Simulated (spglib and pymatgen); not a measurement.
Space group P6₃/mmc (No. 194); a = b = 5.265 Å, c = 9.063 Å, α = β = 90.00°, γ = 120.00°

| atom | site | symmetry | x | y | z |
|---|---|---|---|---|---|
| Sm | 4f | 3m. | 0.3333 | 0.6667 | 0.0675 |
| Ru | 2a | -3m. | 0.0000 | 0.0000 | 0.0000 |
| Ru | 6h | mm2 | 0.3388 | 0.1694 | 0.2500 |

How many optical modes are there at Γ, of which symmetry, and which show in IR and Raman spectra?

Point group 6/mmm, 12 atoms in the primitive cell, 36 modes. Γ = 2A1g + A2g + 2B1g + 2E1g + 3E2g + 3A2u + B1u + 3B2u + 4E1u + 3E2u. Acoustic: A2u + E1u. IR active: 2A2u + 3E1u. Raman active: 2A1g + 2E1g + 3E2g. Silent: A2g + 2B1g + B1u + 3B2u + 3E2u. (Labels as in phonopy's character tables, standard setting.)

Structure: Materials Project mp-1102438, relaxed with DFT. Analysis: spglib and pymatgen, 0.01 Å.
